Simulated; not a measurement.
## Input and output of a self-consistent single point for a (001) slab of AuAl2 (cut from a parent of space group no. 225; 12 atoms in the cell) (unnamed code)

Method of the run: revPBE, PAW files made with PBE (plane waves; the unnamed code).

This input was run:

Input for the unnamed code:
```yaml
crystal:
  lattice:
    - [4.242641, 0.000000, 0.000000]
    - [-4.242641, 4.242641, 0.000000]
    - [0.000000, 0.000000, 26.500000]
  atoms:
    - { symbol: Al, position: [0.527009, 0.006885, 0.415083] }
    - { symbol: Al, position: [0.487195, 0.497519, 0.413809] }
    - { symbol: Al, position: [0.507302, 0.513989, 0.303355] }
    - { symbol: Al, position: [0.514557, -0.003900, 0.304307] }
    - { symbol: Al, position: [0.505541, -0.023596, 0.644386] }
    - { symbol: Al, position: [0.526805, 0.504694, 0.640816] }
    - { symbol: Al, position: [0.463385, 0.490066, 0.526142] }
    - { symbol: Al, position: [0.505858, 0.027720, 0.529566] }
    - { symbol: Au, position: [0.003894, 0.001654, 0.469531] }
    - { symbol: Au, position: [0.948394, 0.467546, 0.362126] }
    - { symbol: Au, position: [0.024849, 0.021261, 0.696097] }
    - { symbol: Au, position: [0.985212, 0.496163, 0.581575] }
kpoints:
  mp_grid:
    grid: [7, 5, 1]
hamiltonian:
  xc: revpbe
  pseudopotentials:
    paw: { folder: ./paw }
    kind: paw
scf:
  occupations:
    method: gaussian
    width: 0.0073 Ry
output:
  forces: true
  eigenvalues: true
  stress: true
```

Output, abridged:

```
WARN basis.ecutwfc = 420 eV, the default
WARN dft: RAYON_NUM_THREADS=1 ignored (pool sized by the plan → 1); use --threads N
Pseudopotentials: kind: paw
Pseudopotential: Al, paw, valence charge 3
Pseudopotential: Au, paw, valence charge 19
Crystal: 12 atoms, lattice volume = 477.000 Å³
Basis set: ecut = 420 eV, 9297 PW (Γ), exchange–correlation on 60×90×360 points (8 copies of the dense FFT grid, shifted against one another)
Bands: 62, of which v1, the nominal top of the filled ones, is band 50 counted from 1 (49 counted from 0)
Symmetry: 1 space group operations
Space group: P1 (ITA 1), of the structure as read, at distance tolerance 7.8e-5 Å
k-points: 18 of 35 (time reversal used)
PAW frozen core: Al, regenerated for the run's functional, and the local potential with it
PAW frozen core: Au, regenerated for the run's functional, and the local potential with it
Initial density: superposition of atomic densities (neutral atoms: chi_scale 0, normalization atom)
Initial wavefunctions: pseudopotential atomic-orbital guess
Eigensolver: davidson
Functional: x = revpbe(κ = 1.245, μ = 0.2195149727645171), c = pbe(β = 0.06672455060314922)
SCF iter   1: F=—  HF=-56968.468028 eV  |F-HF|=—  |Δ(HF+E_count)|=         —  Δρ=5.74e-2  dr2=2.58e1  ethr=3.10e-3  ⟨swp⟩=11.3  Hψ=5815  notcnv=0  defer=4
all-band conjugate gradients solve this SCF's bands
preconditioner: auto → LDOS
SCF iter   2: F=—  HF=-56968.178608 eV  |F-HF|=—  |Δ(HF+E_count)|=   2.89e-1  Δρ=5.28e-2  dr2=1.61e1  ethr=3.10e-3  ⟨swp⟩=4.0  Hψ=3098  notcnv=0  defer=95
SCF iter   3: F=—  HF=-56964.002632 eV  |F-HF|=—  |Δ(HF+E_count)|=    4.18e0  Δρ=8.45e-3  dr2=4.69e-1  ethr=3.10e-3  ⟨swp⟩=3.1  Hψ=3058  notcnv=0  defer=96
SCF iter   4: F=—  HF=-56963.912488 eV  |F-HF|=—  |Δ(HF+E_count)|=   9.01e-2  Δρ=2.60e-3  dr2=4.52e-2  ethr=4.69e-4  ⟨swp⟩=2.1  Hψ=2083  notcnv=0  defer=96
SCF iter   5: F=—  HF=-56963.908541 eV  |F-HF|=—  |Δ(HF+E_count)|=   3.95e-3  Δρ=6.89e-4  dr2=4.28e-3  ethr=4.52e-5  ⟨swp⟩=2.0  Hψ=1599  notcnv=0  defer=96
SCF iter   6: F=—  HF=-56963.909727 eV  |F-HF|=—  |Δ(HF+E_count)|=   1.19e-3  Δρ=2.91e-4  dr2=1.12e-3  ethr=4.28e-6  ⟨swp⟩=2.0  Hψ=1616  notcnv=0  defer=96
SCF iter   7: F=—  HF=-56963.909737 eV  |F-HF|=—  |Δ(HF+E_count)|=   9.28e-6  Δρ=7.37e-5  dr2=5.15e-5  ethr=1.12e-6  ⟨swp⟩=2.1  Hψ=1596  notcnv=0  defer=96
SCF iter   8: F=—  HF=-56963.909681 eV  |F-HF|=—  |Δ(HF+E_count)|=   5.56e-5  Δρ=2.15e-5  dr2=4.38e-6  ethr=5.15e-8  ⟨swp⟩=2.2  Hψ=1672  notcnv=0  defer=96
SCF iter   9: F=—  HF=-56963.909684 eV  |F-HF|=—  |Δ(HF+E_count)|=   2.59e-6  Δρ=8.07e-6  dr2=4.55e-7  ethr=4.38e-9  ⟨swp⟩=2.0  Hψ=1644  notcnv=0  defer=96
SCF iter  10: F=-56963.909684 eV  HF=-56963.909684 eV  |F-HF|=4.66e-8  |Δ(HF+E_count)|=   5.19e-7  Δρ=3.08e-6  dr2=8.16e-8  ethr=1.00e-10  ⟨swp⟩=19.7  Hψ=6404  notcnv=0
SCF 1 converged in 10 iterations: F = -56963.909684 eV  dr2 = 8.16e-8
SCF converged after 10 iterations
Free energy (F): -56963.909684 eV
Harris-Foulkes:  -56963.909684 eV  (|F-HF|=4.66e-8)
Internal energy: -56963.886783 eV  (E = F + TS)
E sigma→0 (E₀):  -56963.898234 eV
Entropy (-TS):   -0.022901 eV (-1.908 meV/atom)
Fermi energy:    2.940662 eV
--- Per-component energies (eV) ---
  E_band       = -2317.234631
  E_kinetic    = 2485.220674
  E_local      = -80589.498995  (includes V_loc(G=0)·N_el)
  E_nonlocal   = 450.998939
  E_hartree    = 39106.308028
  E_xc         = -1166.117782
  E_vxc        = -1281.559745  (∫ρ·V_xc dr)
  E_paw        = -42727.966224  (= ΣΔE_a)
  E_vpaw       = -1595.009336  (= ΣTr[D̂ρ^β])
  E_aug_tail   = 0.006492  (compensation charges beyond the density's cutoff)
  E_ewald      = 25477.413622
  E_core_change = -0.251537  (= ΣΔE_core)
  E_smearing   = -0.022901  (= −TS)
  E_closure    = -0.000000  (closes the sum)
  Σ components = -56963.909684   (vs F -56963.909684, Δ=0.00e0)
--- Forces (eV/Å), atoms counted from 1 ---
  atom   1  Al    -0.64413707    -1.05078426     0.41901080
  atom   2  Al     0.02052802     0.19334874     0.23362374
  atom   3  Al    -0.06706699     0.01292712    -0.27918530
  atom   4  Al    -0.04525334    -0.42739102    -0.43089137
  atom   5  Al    -0.73330336     0.36451105    -0.11987958
  atom   6  Al    -0.43866760     0.08401131     0.22054833
  atom   7  Al     0.43755649     0.47823299    -0.01447529
  atom   8  Al     0.28926586    -1.17505445    -0.61668066
  atom   9  Au     0.04910104    -0.34914600     0.59223973
  atom  10  Au     0.32358806     1.42624916    -0.92456630
  atom  11  Au     0.55690817    -0.22926569    -0.08835898
  atom  12  Au     0.25148220     0.67233747     1.00857351
  max |Σ_I F_I| component: 4.14e-5 eV/Å
--- Stress (GPa, compression-positive) ---
        2.264046      -0.006353       0.097303
       -0.006353       2.101725       0.175809
        0.097303       0.175809       2.252153
  P = ⅓ Tr σ = 2.2060 GPa (22.060 kbar)
  The stress holds the Pulay correction. Without it, at fixed plane waves, as pw.x and ABINIT print it: P = 2.1867 GPa
--- Band table (eV; the first three rows and the last of 18) ---
  k-point 0: bands = ["-104.4735", "-104.4336", "-104.3752", "-103.3672", "-55.8309", "-55.8138", "-55.8014", "-55.7900", "-55.7591", "-55.7267", "-55.7054", "-55.6974", "-55.6542", "-54.7717", "-54.7316", "-54.7011", "-7.5327", "-6.8238", [...]
  k-point 1: bands = ["-104.4735", "-104.4336", "-104.3752", "-103.3672", "-55.8310", "-55.8139", "-55.8015", "-55.7900", "-55.7591", "-55.7267", "-55.7055", "-55.6974", "-55.6542", "-54.7717", "-54.7317", "-54.7011", "-7.1949", "-6.5203", [...]
  k-point 2: bands = ["-104.4735", "-104.4336", "-104.3752", "-103.3672", "-55.8312", "-55.8140", "-55.8015", "-55.7901", "-55.7592", "-55.7267", "-55.7058", "-55.6975", "-55.6541", "-54.7717", "-54.7319", "-54.7011", "-6.2851", "-5.8374", [...]
  k-point 17: bands = ["-104.4735", "-104.4336", "-104.3752", "-103.3672", "-55.8312", "-55.8139", "-55.8018", "-55.7900", "-55.7595", "-55.7268", "-55.7056", "-55.6975", "-55.6544", "-54.7719", "-54.7318", "-54.7013", "-5.6833", "-5.3047", [...]
```

The run converged in 10 iterations.

The starting cell has typed, rounded lattice constants, without a prior relaxation at this level. The slab is cut from that crystal, and its faces are unrelaxed. Its atoms were displaced at random. Spin-orbit coupling is off. The two faces of this cut differ, and no dipole correction was used. Forces in this geometry exceed 1 eV/Å.

Cost on one core of a shared machine: roughly 40 s.
